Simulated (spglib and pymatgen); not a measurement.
Film: ErAgPb, P-62m (No. 189), a = b = 7.4561 Å, c = 4.4957 Å, α = β = 90.00°, γ = 120.00°.

Substrate: Cu, Fm-3m (No. 225), a = b = c = 3.5774 Å, α = β = γ = 90.00°; face (111).

Problem. Find a small coincidence cell for low-index faces of ErAgPb on Cu (111), and its misfit.

Solution. One answer among several that fit: lattice matching after Zur and McGill, cells up to 250 Å², about 3 % in length and 1 % in angle, strain as put on the film; geometry alone, chemistry at the interface ignored.

| film face | film meshes | substrate meshes | area (Å²) | side 1 (Å) | side 2 (Å) | angle (°) | strain 1 (%) | strain 2 (%) |
|---|---|---|---|---|---|---|---|---|
| (001) | 1 | 9 | 49.9 | 7.59 | 7.59 | 60.0 | +1.8 | +1.8 |
| (100) | 1 | 6 | 33.3 | 4.38 | 7.59 | 90.0 | -2.5 | +1.8 |
| (110) | 1 | 10 | 55.4 | 4.38 | 12.65 | 90.0 | -2.5 | -2.1 |
| (101) | 3 | 32 | 177.3 | 13.39 | 14.08 | 70.2 | -2.1 | +3.0 |

Cu: The structure is the DFT-relaxed one (GGA, GGA+U or r2SCAN) of Materials Project entry mp-30.

The structure is the DFT-relaxed one (GGA, GGA+U or r2SCAN) of Materials Project entry mp-16745. Worked out with spglib and pymatgen to 0.01 Å.
